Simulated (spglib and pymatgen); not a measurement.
```cif
data_Nb10O2Pt6
_chemical_formula_sum 'Nb10 Pt6 O2'
_space_group_name_H-M_alt 'P63/mcm'
_space_group_IT_number 193
_space_group_name_Hall '-P 6c 2'
_cell_length_a 8.06049
_cell_length_b 8.06049
_cell_length_c 5.07838
_cell_angle_alpha 90.000
_cell_angle_beta 90.000
_cell_angle_gamma 120.000
loop_
_atom_site_label
_atom_site_type_symbol
_atom_site_symmetry_multiplicity
_atom_site_Wyckoff_symbol
_atom_site_fract_x
_atom_site_fract_y
_atom_site_fract_z
_atom_site_occupancy
Nb1 Nb 6 g 0.23754 0.23754 0.75000 1
Nb2 Nb 4 d 0.33333 0.66667 0.00000 1
Pt1 Pt 6 g 0.40422 0.40422 0.25000 1
O1 O 2 b 0.00000 0.00000 0.00000 1
```

Q: Describe the stacking of atomic layers parallel to (101) and the surface mesh of an ideal cut.

A: Surface mesh 8.060 Å × 9.527 Å, angle 115.0°, area 69.58 Å². The stacking repeats (up to a lateral shift) every 4.107 Å. Layers (atoms within 0.1 Å grouped), per mesh:

```tsv
layer	height (Å)	atoms	gap to next (Å)
1	0.05	Nb2 O	0.66
2	0.71	Pt Nb	0.37
3	1.08	Nb Pt	0.37
4	1.45	Nb Pt	0.66
5	2.10	Nb2 O	0.66
6	2.76	Pt Nb	0.37
7	3.13	Pt Nb	0.37
8	3.50	Nb Pt	0.66
```

The structure is the DFT-relaxed one (GGA, GGA+U or r2SCAN) of Materials Project entry mp-17525. (spglib and pymatgen; tolerance 0.01 Å.)
